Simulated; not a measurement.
# O on Li(100): change of the work function, part 2 of 6

How does O on the bridge site change the work function of Li(100) as the layer fills?

Plane-wave DFT, PBE, built-in PAW (the session's first sound run).

So far, work function, upper face (eV): step 2 (the clean slab) 2.94.

**3. Adsorbate added, k-mesh 3×3×1, coverage 0.111 ML**

System of this step: Li45O (O/Li(100)). The cell holds 46 atoms: 45 Li and 1 O. Cell: a = 10.470 Å, b = 10.470 Å, c = 25.582 Å, α = 90.0°, β = 90.0°, γ = 90.0°. Vacuum lies along c.

The clean slab as it ended is repeated in the plane and the adsorbate is set on one face; the cell's size fixes the coverage, and the k-mesh shrinks with it to keep the sampling density about even. Adsorbate and upper layers relax, since the dipole depends on the height.

Input file input.yaml:

```yaml
crystal:
  lattice:
    - [10.47, 0.0, 0.0]
    - [0.0, 10.47, 0.0]
    - [0.0, 0.0, 25.5821565616]
  atoms:
    - { symbol: Li, position: [0.0, 0.0, 0.3518077133] }
    - { symbol: Li, position: [0.1666666667, 0.1666666667, 0.4200193199] }
    - { symbol: Li, position: [0.0, 0.0, 0.4832897696] }
    - { symbol: Li, position: [0.1666666667, 0.1666666667, 0.5465805841] }
    - { symbol: Li, position: [0.0, 0.0, 0.615056377] }
    - { symbol: Li, position: [0.0, 0.3333333333, 0.3518077133] }
    - { symbol: Li, position: [0.1666666667, 0.5, 0.4200193199] }
    - { symbol: Li, position: [0.0, 0.3333333333, 0.4832897696] }
    - { symbol: Li, position: [0.1666666667, 0.5, 0.5465805841] }
    - { symbol: Li, position: [0.0, 0.3333333333, 0.615056377] }
    - { symbol: Li, position: [0.0, 0.6666666667, 0.3518077133] }
    - { symbol: Li, position: [0.1666666667, 0.8333333333, 0.4200193199] }
    - { symbol: Li, position: [0.0, 0.6666666667, 0.4832897696] }
    - { symbol: Li, position: [0.1666666667, 0.8333333333, 0.5465805841] }
    - { symbol: Li, position: [0.0, 0.6666666667, 0.615056377] }
    - { symbol: Li, position: [0.3333333333, 0.0, 0.3518077133] }
    - { symbol: Li, position: [0.5, 0.1666666667, 0.4200193199] }
    - { symbol: Li, position: [0.3333333333, 0.0, 0.4832897696] }
    - { symbol: Li, position: [0.5, 0.1666666667, 0.5465805841] }
    - { symbol: Li, position: [0.3333333333, 0.0, 0.615056377] }
    - { symbol: Li, position: [0.3333333333, 0.3333333333, 0.3518077133] }
    - { symbol: Li, position: [0.5, 0.5, 0.4200193199] }
    - { symbol: Li, position: [0.3333333333, 0.3333333333, 0.4832897696] }
    - { symbol: Li, position: [0.5, 0.5, 0.5465805841] }
    - { symbol: Li, position: [0.3333333333, 0.3333333333, 0.615056377] }
    - { symbol: Li, position: [0.3333333333, 0.6666666667, 0.3518077133] }
    - { symbol: Li, position: [0.5, 0.8333333333, 0.4200193199] }
    - { symbol: Li, position: [0.3333333333, 0.6666666667, 0.4832897696] }
    - { symbol: Li, position: [0.5, 0.8333333333, 0.5465805841] }
    - { symbol: Li, position: [0.3333333333, 0.6666666667, 0.615056377] }
    - { symbol: Li, position: [0.6666666667, 0.0, 0.3518077133] }
    - { symbol: Li, position: [0.8333333333, 0.1666666667, 0.4200193199] }
    - { symbol: Li, position: [0.6666666667, 0.0, 0.4832897696] }
    - { symbol: Li, position: [0.8333333333, 0.1666666667, 0.5465805841] }
    - { symbol: Li, position: [0.6666666667, 0.0, 0.615056377] }
    - { symbol: Li, position: [0.6666666667, 0.3333333333, 0.3518077133] }
    - { symbol: Li, position: [0.8333333333, 0.5, 0.4200193199] }
    - { symbol: Li, position: [0.6666666667, 0.3333333333, 0.4832897696] }
    - { symbol: Li, position: [0.8333333333, 0.5, 0.5465805841] }
    - { symbol: Li, position: [0.6666666667, 0.3333333333, 0.615056377] }
    - { symbol: Li, position: [0.6666666667, 0.6666666667, 0.3518077133] }
    - { symbol: Li, position: [0.8333333333, 0.8333333333, 0.4200193199] }
    - { symbol: Li, position: [0.6666666667, 0.6666666667, 0.4832897696] }
    - { symbol: Li, position: [0.8333333333, 0.8333333333, 0.5465805841] }
    - { symbol: Li, position: [0.6666666667, 0.6666666667, 0.615056377] }
    - { symbol: O, position: [0.1666666667, 0.0, 0.6481922867] }
kpoints:
  mp_grid: { grid: [3, 3, 1] }
hamiltonian:
  xc: pbe
scf:
  occupations: { method: fermi_dirac, width: 0.1 }
  convergence: { dr2_threshold: 1.0e-08 }
efield:
  axis: 3
  dipole_correction: true
  ramp_position: 0.97
  ramp_width: 0.06
relax:
  f_tol: 0.02
  max_steps: 60
  constraints:
    - { sites: [0, 1, 5, 6, 10, 11, 15, 16, 20, 21, 25, 26, 30, 31, 35, 36, 40, 41] }
output:
  bader: true
  write_potential: true
  write_density: true
  volumetric_format: npy
```

On the command line:

```bash
$ dft run input.yaml --threads 4 --pin off --max-ram 6144MiB --backend cpu --events-out ev --progress --plain --runs-dir out
```

Numbers of over 12 decimals in the logs are rounded to 6 here.

The program printed:

```text
[...]
Crystal: 46 atoms, lattice volume = 2804.339 Å³
Basis set: ecut = 420 eV, 54801 PW (Γ), exchange–correlation on 144×144×360 points (8 copies of the dense FFT grid, shifted against one another)
Bands: 117, of which v1, the nominal top of the filled ones, is band 71 counted from 1 (70 counted from 0)
Symmetry: 4 space group operations
[...]
k-points: 4 of 9
[...]
SCF iter   1: F=—  HF=-9772.152928 eV  |F-HF|=—  |Δ(HF+E_count)|=         —  Δρ=1.37e-3  dr2=9.13e-2  ethr=1.77e-3  p=-0.319 e·Å  D=-2.06e-2 V/Å  ΔV_dip=0.53 eV  dr2_dipole=1.71e-2  V_vac-E_F(+/−)=3.41/2.89 eV  ⟨swp⟩=14.2  Hψ=2874  notcnv=0  defer=20
[...]
SCF iter   8: F=-9772.147262 eV  HF=-9772.147262 eV  |F-HF|=4.89e-9  |Δ(HF+E_count)|=   6.12e-8  Δρ=1.76e-7  dr2=1.02e-9  ethr=7.09e-12  p=-0.261 e·Å  D=-1.69e-2 V/Å  ΔV_dip=0.43 eV  dr2_dipole=1.40e-11  V_vac-E_F(+/−)=3.37/2.94 eV  ⟨swp⟩=8.2  Hψ=2063  notcnv=0
SCF 1 converged in 8 iterations: F = -9772.147262 eV  dr2 = 1.02e-9
[...]
relax step   1: F+E_penalty+E_count = -9772.14726183 eV  Δ(F+E_penalty+E_count) = +0.000e0 eV  max|allowed force component| = 2.015e0 eV/Å  Δτ_max = 0.0000 Å  (8 SCF iters, accepted)
[...]
SCF iter   8: F=-9772.682868 eV  HF=-9772.682868 eV  |F-HF|=3.67e-9  |Δ(HF+E_count)|=   6.63e-8  Δρ=2.10e-7  dr2=1.86e-9  ethr=7.09e-12  p=-0.181 e·Å  D=-1.17e-2 V/Å  ΔV_dip=0.30 eV  dr2_dipole=7.40e-12  V_vac-E_F(+/−)=3.23/2.94 eV  ⟨swp⟩=8.5  Hψ=2105  notcnv=0
SCF 2 converged in 8 iterations: F = -9772.682868 eV  dr2 = 1.86e-9
relax step   2: F+E_penalty+E_count = -9772.68286790 eV  Δ(F+E_penalty+E_count) = -5.356e-1 eV  max|allowed force component| = 1.706e0 eV/Å  Δτ_max = 0.1971 Å  (8 SCF iters, accepted)
SCF iter   1: F=—  HF=-9773.225778 eV  |F-HF|=—  |Δ(HF+E_count)|=         —  Δρ=3.23e-3  dr2=3.67e-1  ethr=2.15e-3  p=-0.181 e·Å  D=-1.17e-2 V/Å  ΔV_dip=0.30 eV  dr2_dipole=5.10e-3  V_vac-E_F(+/−)=3.23/2.93 eV  ⟨swp⟩=3.5  Hψ=860  notcnv=0  defer=16
[...]
SCF iter   8: F=-9773.128999 eV  HF=-9773.128999 eV  |F-HF|=6.47e-9  |Δ(HF+E_count)|=   5.49e-8  Δρ=2.22e-7  dr2=2.19e-9  ethr=7.09e-12  p=-0.111 e·Å  D=-7.18e-3 V/Å  ΔV_dip=0.18 eV  dr2_dipole=1.54e-13  V_vac-E_F(+/−)=3.12/2.93 eV  ⟨swp⟩=8.8  Hψ=2091  notcnv=0
SCF 3 converged in 8 iterations: F = -9773.128999 eV  dr2 = 2.19e-9
relax step   3: F+E_penalty+E_count = -9773.12899925 eV  Δ(F+E_penalty+E_count) = -4.461e-1 eV  max|allowed force component| = 1.394e0 eV/Å  Δτ_max = 0.1949 Å  (8 SCF iters, accepted)
[... from here on, the SCF cycles and remarks between the steps are left out ...]
relax step   4: F+E_penalty+E_count = -9773.54472969 eV  Δ(F+E_penalty+E_count) = -4.157e-1 eV  max|allowed force component| = 1.471e0 eV/Å  Δτ_max = 0.1945 Å  (8 SCF iters, accepted)
relax step   5: F+E_penalty+E_count = -9774.01646154 eV  Δ(F+E_penalty+E_count) = -4.717e-1 eV  max|allowed force component| = 1.475e0 eV/Å  Δτ_max = 0.1954 Å  (8 SCF iters, accepted)
relax step   6: F+E_penalty+E_count = -9774.40423890 eV  Δ(F+E_penalty+E_count) = -3.878e-1 eV  max|allowed force component| = 8.448e-1 eV/Å  Δτ_max = 0.1949 Å  (8 SCF iters, accepted)
relax step   7: F+E_penalty+E_count = -9774.52148550 eV  Δ(F+E_penalty+E_count) = -1.172e-1 eV  max|allowed force component| = 2.855e-1 eV/Å  Δτ_max = 0.1947 Å  (8 SCF iters, accepted)
relax step   8: F+E_penalty+E_count = -9774.57195260 eV  Δ(F+E_penalty+E_count) = -5.047e-2 eV  max|allowed force component| = 6.036e-2 eV/Å  Δτ_max = 0.2000 Å  (9 SCF iters, accepted)
relax step   9: F+E_penalty+E_count = -9774.59467264 eV  Δ(F+E_penalty+E_count) = -2.272e-2 eV  max|allowed force component| = 1.335e-1 eV/Å  Δτ_max = 0.2000 Å  (8 SCF iters, accepted)
relax step  10: F+E_penalty+E_count = -9774.62816290 eV  Δ(F+E_penalty+E_count) = -3.349e-2 eV  max|allowed force component| = 1.881e-1 eV/Å  Δτ_max = 0.1958 Å  (8 SCF iters, accepted)
relax step  11: F+E_penalty+E_count = -9774.69997696 eV  Δ(F+E_penalty+E_count) = -7.181e-2 eV  max|allowed force component| = 2.963e-1 eV/Å  Δτ_max = 0.1956 Å  (8 SCF iters, accepted)
relax step  12: F+E_penalty+E_count = -9774.80975081 eV  Δ(F+E_penalty+E_count) = -1.098e-1 eV  max|allowed force component| = 3.318e-1 eV/Å  Δτ_max = 0.1948 Å  (8 SCF iters, accepted)
relax step  13: F+E_penalty+E_count = -9774.91659482 eV  Δ(F+E_penalty+E_count) = -1.068e-1 eV  max|allowed force component| = 6.505e-2 eV/Å  Δτ_max = 0.1967 Å  (9 SCF iters, accepted)
relax step  14: F+E_penalty+E_count = -9774.92003778 eV  Δ(F+E_penalty+E_count) = -3.443e-3 eV  max|allowed force component| = 1.345e-1 eV/Å  Δτ_max = 0.1171 Å  (9 SCF iters, accepted)
SCF iter   1: F=—  HF=-9774.931822 eV  |F-HF|=—  |Δ(HF+E_count)|=         —  Δρ=3.12e-4  dr2=1.40e-2  ethr=1.85e-4  p=0.024 e·Å  D=1.54e-3 V/Å  ΔV_dip=-0.04 eV  dr2_dipole=5.08e-5  V_vac-E_F(+/−)=2.93/2.97 eV  ⟨swp⟩=4.0  Hψ=872  notcnv=0  defer=17
[...]
SCF iter   7: F=-9774.929753 eV  HF=-9774.929753 eV  |F-HF|=2.12e-9  |Δ(HF+E_count)|=   2.88e-8  Δρ=2.98e-7  dr2=3.27e-9  ethr=7.09e-12  p=0.022 e·Å  D=1.41e-3 V/Å  ΔV_dip=-0.04 eV  dr2_dipole=3.63e-11  V_vac-E_F(+/−)=2.93/2.97 eV  ⟨swp⟩=8.2  Hψ=2006  notcnv=0
SCF 15 converged in 7 iterations: F = -9774.929753 eV  dr2 = 3.27e-9
relax step  15: F+E_penalty+E_count = -9774.92975290 eV  Δ(F+E_penalty+E_count) = -9.715e-3 eV  max|allowed force component| = 9.799e-3 eV/Å  Δτ_max = 0.0559 Å  (7 SCF iters, accepted)
NSCF: frozen V_eff on 4 k-points
the search or the solves at the SCF's close may have found levels that the self-consistency loop had missed (the run counts none). By its estimate they hold under 1e-12 electrons; where the run keeps them, the occupations were computed again with them
[...]
SCF converged after 7 iterations
Free energy (F): -9774.929753 eV
[...]
Internal energy: -9774.220137 eV  (E = F + TS)
E sigma→0 (E₀):  -9774.574945 eV
Entropy (-TS):   -0.709615 eV (-15.426 meV/atom)
Fermi energy:    -1.534029 eV
Dipole field:    D = 0.001413 V/Å  (p = 0.021895 e·Å, saw-weighted, corrected)
Work function:   Φ+ = 2.9339 eV   Φ− = 2.9701 eV
[...]
--- Forces (eV/Å), atoms counted from 1 ---
  atom   1  Li     0.01400035     0.00000000     0.00547611
  atom   2  Li     0.00000000     0.07583393    -0.09029639
  atom   3  Li     0.00320021     0.00000000     0.00979864
  atom   4  Li     0.00000000    -0.00383861    -0.00090862
[...]
atom  21  Li     0.00285058     0.00151478    -0.01216829
  atom  22  Li    -0.01907606     0.00000000    -0.04258061
  atom  23  Li     0.00005921     0.00183997    -0.00190892
  atom  24  Li    -0.00211455     0.00000000    -0.00003373
  atom  25  Li     0.00049909    -0.00037239    -0.00155990
  atom  26  Li     0.00285058    -0.00151478    -0.01216829
  atom  27  Li    -0.10187862     0.08834313     0.08261010
  atom  28  Li     0.00005921    -0.00183997    -0.00190892
  atom  29  Li    -0.00129720    -0.00045493     0.00208543
  atom  30  Li     0.00049909     0.00037239    -0.00155990
  atom  31  Li     0.00000000     0.00000000    -0.04001915
  atom  32  Li     0.10187862    -0.08834313     0.08261010
  atom  33  Li     0.00000000     0.00000000    -0.00298220
  atom  34  Li     0.00129720     0.00045493     0.00208543
  atom  35  Li     0.00000000     0.00000000    -0.00190313
  atom  36  Li     0.00000000    -0.01061008     0.01018571
  atom  37  Li     0.01907606     0.00000000    -0.04258061
  atom  38  Li     0.00000000    -0.00004091    -0.00149798
  atom  39  Li     0.00211455     0.00000000    -0.00003373
  atom  40  Li     0.00000000    -0.00146087     0.00033200
  atom  41  Li     0.00000000     0.01061008     0.01018571
  atom  42  Li     0.10187862     0.08834313     0.08261010
  atom  43  Li     0.00000000     0.00004091    -0.00149798
  atom  44  Li     0.00129720    -0.00045493     0.00208543
  atom  45  Li     0.00000000     0.00146087     0.00033200
  atom  46  O      0.00000000     0.00000000     0.00126560
  max |Σ_I F_I| component: 5.64e-5 eV/Å
--- Band table (eV) ---
  k-point 0: bands = [... 67 lower, -1.8053, -1.7987, -1.7632, -1.7317, -1.4970, -1.4346, -0.8209, -0.7767, ... 42 higher]
  k-point 1: bands = [... 67 lower, -1.7736, -1.6718, -1.6327, -1.3785, -1.2692, -1.2649, -1.2391, -1.1736, ... 42 higher]
  k-point 2: bands = [... 67 lower, -1.7566, -1.6816, -1.6440, -1.3531, -1.3075, -1.2698, -1.2653, -1.2289, ... 42 higher]
  k-point 3: bands = [... 67 lower, -1.7858, -1.7637, -1.6470, -1.5912, -1.4676, -1.4379, -1.3103, -1.2337, ... 42 higher]
--- Relaxed structure (15 steps of the walk, 15 accepted, 0 SCFs on fresh bases) ---
  F+E_penalty+E_count = -9774.92975290 eV   max|allowed force component| = 9.799e-3 eV/Å
  atoms:
    - { symbol: Li, position: [1.666665959832375e-11, 0.0, 0.3518077133] }
    - { symbol: Li, position: [0.166667, 0.1666666667, 0.4200193199] }
    - { symbol: Li, position: [0.032608, 0.0, 0.497354] }
    - { symbol: Li, position: [0.166667, 0.177389, 0.548555] }
    - { symbol: Li, position: [0.027696, 0.0, 0.599310] }
    - { symbol: Li, position: [1.666665959832375e-11, 0.3333333333, 0.3518077133] }
    - { symbol: Li, position: [0.166667, 0.5, 0.4200193199] }
    - { symbol: Li, position: [-0.00088338, 0.338211, 0.483867] }
    - { symbol: Li, position: [0.166667, 0.5, 0.548487] }
    - { symbol: Li, position: [-0.010506, 0.342229, 0.615364] }
    - { symbol: Li, position: [1.666665959832375e-11, 0.666667, 0.3518077133] }
    - { symbol: Li, position: [0.166667, 0.8333333333, 0.4200193199] }
    - { symbol: Li, position: [-0.00088338, 0.661789, 0.483867] }
    - { symbol: Li, position: [0.166667, 0.822611, 0.548555] }
    - { symbol: Li, position: [-0.010506, 0.657771, 0.615364] }
    - { symbol: Li, position: [0.333333, 0.0, 0.3518077133] }
    - { symbol: Li, position: [0.500000, 0.1666666667, 0.4200193199] }
    - { symbol: Li, position: [0.300725, 0.0, 0.497354] }
    - { symbol: Li, position: [0.509330, 0.173817, 0.545640] }
    - { symbol: Li, position: [0.305638, 0.0, 0.599310] }
    - { symbol: Li, position: [0.333333, 0.3333333333, 0.3518077133] }
    - { symbol: Li, position: [0.500000, 0.5, 0.4200193199] }
    - { symbol: Li, position: [0.334217, 0.338211, 0.483867] }
    - { symbol: Li, position: [0.508979, 0.5, 0.545505] }
    - { symbol: Li, position: [0.343839, 0.342229, 0.615364] }
    - { symbol: Li, position: [0.333333, 0.666667, 0.3518077133] }
    - { symbol: Li, position: [0.500000, 0.8333333333, 0.4200193199] }
    - { symbol: Li, position: [0.334217, 0.661789, 0.483867] }
    - { symbol: Li, position: [0.509330, 0.826183, 0.545640] }
    - { symbol: Li, position: [0.343839, 0.657771, 0.615364] }
    - { symbol: Li, position: [0.666667, 0.0, 0.3518077133] }
    - { symbol: Li, position: [0.833333, 0.1666666667, 0.4200193199] }
    - { symbol: Li, position: [0.666667, 0.0, 0.483413] }
    - { symbol: Li, position: [0.824004, 0.173817, 0.545640] }
    - { symbol: Li, position: [0.666667, 0.0, 0.614372] }
    - { symbol: Li, position: [0.666667, 0.3333333333, 0.3518077133] }
    - { symbol: Li, position: [0.833333, 0.5, 0.4200193199] }
    - { symbol: Li, position: [0.666667, 0.336564, 0.479257] }
    - { symbol: Li, position: [0.824355, 0.5, 0.545505] }
    - { symbol: Li, position: [0.666667, 0.340956, 0.617649] }
    - { symbol: Li, position: [0.666667, 0.666667, 0.3518077133] }
    - { symbol: Li, position: [0.833333, 0.8333333333, 0.4200193199] }
    - { symbol: Li, position: [0.666667, 0.663436, 0.479257] }
    - { symbol: Li, position: [0.824004, 0.826183, 0.545640] }
    - { symbol: Li, position: [0.666667, 0.659044, 0.617649] }
    - { symbol: O, position: [0.166667, 0.0, 0.553097] }
--- Bader charges: 46 sites ---
  site symbol  charge [e]  shift [e] shared [e]
     0     Li      0.7546     0.0028    -0.1239
     1     Li      0.7718     0.0007    -0.0375
     2     Li      0.8087     0.0002     0.4957
     3     Li      0.8032     0.0001     0.3101
     4     Li      0.7911     0.0006     0.4725
     5     Li      0.7670     0.0032    -0.0121
     6     Li      0.7786     0.0005    -0.0035
     7     Li      0.7907     0.0004     0.0198
     8     Li      0.7814     0.0004     0.0645
     9     Li      0.7598     0.0029    -0.1210
    10     Li      0.7670     0.0032    -0.0121
    11     Li      0.7718     0.0007    -0.0375
    12     Li      0.7907     0.0004     0.0198
    13     Li      0.8032     0.0001     0.3101
    14     Li      0.7598     0.0029    -0.1210
    15     Li      0.7546     0.0028    -0.1239
    16     Li      0.7793     0.0004     0.0383
    17     Li      0.8087     0.0002     0.4957
    18     Li      0.7688     0.0006    -0.0485
    19     Li      0.7911     0.0006     0.4725
    20     Li      0.7670     0.0032    -0.0121
    21     Li      0.7786     0.0004    -0.0051
    22     Li      0.7907     0.0004     0.0198
    23     Li      0.7859     0.0003     0.0119
    24     Li      0.7598     0.0029    -0.1210
    25     Li      0.7670     0.0032    -0.0121
    26     Li      0.7793     0.0004     0.0383
    27     Li      0.7907     0.0004     0.0198
    28     Li      0.7688     0.0006    -0.0485
    29     Li      0.7598     0.0029    -0.1210
    30     Li      0.7713     0.0032    -0.0205
    31     Li      0.7793     0.0004     0.0383
    32     Li      0.7882     0.0005     0.0365
    33     Li      0.7688     0.0006    -0.0485
    34     Li      0.7790     0.0053     0.1942
    35     Li      0.7752     0.0030     0.0133
    36     Li      0.7786     0.0004    -0.0051
    37     Li      0.7881     0.0004     0.0003
    38     Li      0.7859     0.0003     0.0119
    39     Li      0.7668     0.0032    -0.0094
    40     Li      0.7752     0.0030     0.0133
    41     Li      0.7793     0.0004     0.0383
    42     Li      0.7881     0.0004     0.0003
    43     Li      0.7688     0.0006    -0.0485
    44     Li      0.7668     0.0032    -0.0094
    45      O     -2.0326     0.0023    -2.0326
  maxima off the nuclei: 41, with 32.9760 electrons
  on the straight line to a nucleus their density falls by 1.2e-2 to 6.4e-2 of itself; PAW files or a low cutoff
  can make one that falls by little (a run on other files and one at a higher cutoff tell): if they did, read the shared
  charge, to which what the maxima have on the atom's side is counted
  estimated error of the sums over rays = 7.0e-4 e
```

It took 7.6 min on 4 threads of Intel Xeon 6975P-C (Granite Rapids), shared host; peak memory 5.8 GiB; 29 min of CPU time.

This run has no spin polarisation although its electron count is odd.

Step by step:

```
step  energy less that of the first step (eV)  largest force component (eV/Å)
   1                                   0.0000                          2.0152
   2                                  -0.5356                          1.7059
   3                                  -0.9817                          1.3944
   4                                  -1.3975                          1.4709
   5                                  -1.8692                          1.4748
   6                                  -2.2570                          0.8448
   7                                  -2.3742                          0.2855
   8                                  -2.4247                          0.0604
   9                                  -2.4474                          0.1335
  10                                  -2.4809                          0.1881
  11                                  -2.5527                          0.2963
  12                                  -2.6625                          0.3318
  13                                  -2.7693                          0.0651
  14                                  -2.7728                          0.1345
  15                                  -2.7825                          0.0098
```

Forces are held to the 4 operations that the run works with; a distortion that breaks them can't arise in this run.

The atoms that moved most (Å):

```
atom      dx      dy      dz  length
 O46   0.000   0.000  -2.433   2.433
Li20  -0.290   0.000  -0.403   0.496
 Li5   0.290   0.000  -0.403   0.496
Li18  -0.341   0.000   0.360   0.496
 Li3   0.341   0.000   0.360   0.496
Li15  -0.110  -0.093   0.008   0.144
Li10  -0.110   0.093   0.008   0.144
Li25   0.110   0.093   0.008   0.144
```

Numbers from this step:

```yaml
energy_at_zero_smearing: -9774.5749 eV
work_function_upper_face: 2.934 eV
work_function_lower_face: 2.970 eV
dipole_along_the_normal: 0.02189 e·Å
step_between_the_vacuum_levels: -0.03614 eV
```

Running mean over 1.745 Å of the planar mean; the ramp of the sawtooth is left out. Table of electron's electrostatic potential energy less the Fermi level by z:

z (Å), electron's electrostatic potential energy less the Fermi level (eV) and a bar from the least value:
```
        3       2.97 ##############################
        4       2.97 ##############################
        5       2.96 ##############################
        6       2.91 ##############################
        7       2.61 ###########################
        8       1.03 ################
        9      -0.76 ##
       10      -0.68 ###
       11      -0.67 ###
       12      -0.65 ###
       13      -1.03 
       14      -1.07 
       15      -0.98 #
       16      -0.47 ####
       17       1.77 #####################
       18       2.73 ############################
       19       2.90 #############################
       20       2.93 ##############################
       21       2.93 ##############################
       22       2.93 ##############################
```

The relaxation took 15 steps and lowered the energy by 2.8 eV; the largest force on the free atoms ends at 0.0098 eV/Å.

The covered face has 2.93 eV, -0.00 eV against the clean one; the bare back face has moved by +0.03 eV, a measure of how thin the slab is. The added atoms end 1.7 Å under the highest substrate atom on average, so this is no overlayer any more.

[end of part 2 of 6]

[Logs are printed without paths, hosts, clocks, repeated set-up lines and the standing remarks that a program may print on its own settings, such as how far it seeks lower states.]

[Hosts, paths, dates, database ids (printed as entryN), source tags and the programs' standing remarks are cut or masked in the printed files.]

[Maps of the electrostatic potential energy from the program leave out the sawtooth potential of an applied field or a dipole correction, so their vacuum need not be flat; planar profiles and work functions include it.]
